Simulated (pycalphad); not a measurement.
All values are pycalphad results on the COST 507 light-alloy database (1999) (1 atm), not direct measurements. The data set is of 1999 and partly superseded. Phase fractions are per mole of atoms.

Task: Give the equilibrium state of Zn-54.97Sn (wt.%) at 550 K.

Result: 
```
T = 550.00 K, P = 101325 Pa, N = 1 mol of atoms
G = -28074 J/mol, H = 12544 J/mol, S = 73.85 J/(mol K)  (SER reference)
chemical potentials (J/mol): Zn -25116, Sn -32475
phase             fraction      x(Zn)      x(Sn)
LIQUID              0.5764     0.3035     0.6965
HCP_ZN              0.4236     0.9988     0.0012
```

Task: Give the equilibrium state of Zn-54.97Sn (wt.%) at 425 K.

Result: 
```
T = 425.00 K, P = 101325 Pa, N = 1 mol of atoms
G = -19962 J/mol, H = 3422 J/mol, S = 55.02 J/(mol K)  (SER reference)
chemical potentials (J/mol): Zn -18306, Sn -22426
phase             fraction      x(Zn)      x(Sn)
HCP_ZN              0.5963     0.9998   0.000167
BCT_A5              0.4037     0.0045     0.9955
```

HCP_ZN is hcp (Zn); BCT_A5 is bct (Sn).
